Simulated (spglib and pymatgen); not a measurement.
TbH$_{2}$ClO$_{2}$ in P2₁/m

Space group P2₁/m (No. 11); a = 6.182 Å, b = 3.716 Å, c = 6.731 Å, α = 90.00°, β = 110.03°, γ = 90.00°

| atom | site | symmetry | x | y | z |
|---|---|---|---|---|---|
| Tb | 2e | m | 0.2976 | 0.2500 | 0.1215 |
| H | 2e | m | 0.8824 | 0.2500 | 0.2241 |
| H | 2e | m | 0.3193 | 0.2500 | 0.6975 |
| Cl | 2e | m | 0.2424 | 0.7500 | 0.4325 |
| O | 2e | m | 0.8980 | 0.2500 | 0.0850 |
| O | 2e | m | 0.5628 | 0.7500 | 0.1620 |

Q: Generate every atomic position in the conventional cell.

A: 12 atoms, in fractional coordinates:

| atom | x | y | z |
|---|---|---|---|
| Tb | 0.2976 | 0.2500 | 0.1215 |
| Tb | 0.7024 | 0.7500 | 0.8785 |
| H | 0.1176 | 0.7500 | 0.7759 |
| H | 0.8824 | 0.2500 | 0.2241 |
| H | 0.3193 | 0.2500 | 0.6975 |
| H | 0.6807 | 0.7500 | 0.3025 |
| Cl | 0.2424 | 0.7500 | 0.4325 |
| Cl | 0.7576 | 0.2500 | 0.5675 |
| O | 0.1020 | 0.7500 | 0.9150 |
| O | 0.8980 | 0.2500 | 0.0850 |
| O | 0.4372 | 0.2500 | 0.8380 |
| O | 0.5628 | 0.7500 | 0.1620 |

Structure: Materials Project mp-1102075, relaxed with DFT. By spglib and pymatgen, symprec 0.01 Å.
